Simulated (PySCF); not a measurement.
Gas-phase reaction: N + CH3SiH3 = H3SiNH2 + CH

Method: PySCF energies (xtb for GFN2) plus ideal-gas RRHO corrections (1 bar). † marks an energy on the PBE0/def2-TZVP geometry and frequencies; other levels use their own. 6-31G* has spherical d functions here. Open shells (unrestricted): N (multiplicity 4), CH (multiplicity 2, electronic degeneracy 4); the rest are closed-shell singlets. GFN2 has no spin-polarisation term. Spin-orbit splitting is ignored; it lowers the true energy and changes the entropy of CH. B3LYP is the form with VWN-RPA correlation. H3SiNH2: computed as isolated molecules; such fragments, hydroxides, amides, oligomers or adducts are transient or little studied in the gas. The harmonic model lacks anharmonicity and excited electronic states, which grow with temperature; levels with a mode under 35 cm⁻¹ are left out. Internal rotation in CH3SiH3, H3SiNH2 is treated as a harmonic vibration of one conformer, which makes the entropy rough. Warning, spin contamination: CH (BLYP/def2-TZVP†, PBE/def2-SVP, PBE/def2-TZVP†, PBE0/def2-TZVP, r2SCAN/def2-TZVP†, LDA/def2-TZVP†, ωB97M-V/def2-TZVP†).

```
level               ΔE electronic, kJ  ΔH°(298 K), kJ  ΔS°(298 K), J/K  ΔG°(800 K), kJ
------------------  -----------------  --------------  ---------------  --------------
B3LYP/6-31G*                      144             134               37             104
BLYP/def2-TZVP†                    83              75               38              43
GFN2-xTB                         -177            -188               34            -216
PBE/def2-SVP                      125             117               37              86
PBE/def2-TZVP†                    105              97               38              65
PBE0/def2-TZVP                    128             120               38              88
r2SCAN/def2-TZVP†                 134             126               38              94
LDA/def2-TZVP†                    102              93               38              62
ωB97M-V/def2-TZVP†                110             102               38              70
```
ΔH° is lowest at GFN2-xTB and highest at B3LYP/6-31G*. No reference value is set beside these.
